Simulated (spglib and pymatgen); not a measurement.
This cell was written in a non-standard basis with a shifted origin.

```xyz
21
Lattice="8.9650 0.0000 0.0000 0.0000 0.0000 3.6360 13.4475 -7.7639 3.6360" Properties=species:S:1:pos:R:3 pbc="T T T"
Dy    16.7433    -5.2851     4.4423
Dy     7.7784    -0.1092     2.6243
Fe     6.8801    -3.1294     2.6243
Fe    10.0945    -5.5851     2.6243
Fe    13.7715    -3.4477     4.4423
Fe    18.8945    -7.4826     4.4423
Fe    15.3256    -7.1410     6.2603
Fe    10.8556    -3.6302     4.4423
Fe    13.7648    -6.0494     4.4423
Fe     5.0661    -1.4889     2.6243
Fe    10.3294    -1.7684     2.6243
Fe     3.1906    -1.0137     0.8063
Fe    12.4223    -4.8343     2.6243
Fe     8.6059    -2.3235     4.4423
P     11.4621    -5.8126     4.4423
P      0.9973    -0.4477     0.8063
P     17.5628    -7.2738     6.2603
P      6.3933    -1.8313     4.4423
P     12.2609    -2.6972     2.6243
P      9.0909    -3.5812     2.6243
P     14.6115    -5.0005     2.6243
```

Task: Find the space group, the conventional cell and the occupied Wyckoff positions.

Result: Hexagonal, point group -6, Pearson symbol hP21; the primitive cell holds 21 atoms. Sites, in one of the equivalent choices of origin:

Space group P-6 (No. 174); a = 8.965 Å, b = 8.965 Å, c = 3.636 Å, α = 90.00°, β = 90.00°, γ = 120.00°

| atom | site | symmetry | x | y | z |
|---|---|---|---|---|---|
| Dy | 1a | -6.. | 0.0000 | 0.0000 | 0.0000 |
| Dy | 1f | -6.. | 0.6667 | 0.3333 | 0.5000 |
| Fe | 3j | m.. | 0.3890 | 0.0943 | 0.0000 |
| Fe | 3j | m.. | 0.2137 | 0.3914 | 0.0000 |
| Fe | 3k | m.. | 0.2852 | 0.2349 | 0.5000 |
| Fe | 3k | m.. | 0.1165 | 0.5465 | 0.5000 |
| P | 3j | m.. | 0.6300 | 0.0772 | 0.0000 |
| P | 3k | m.. | 0.0436 | 0.2654 | 0.5000 |
| P | 1c | -6.. | 0.3333 | 0.6667 | 0.0000 |

Structure: Materials Project mp-1190791, relaxed with DFT. By spglib and pymatgen, symprec 0.01 Å.
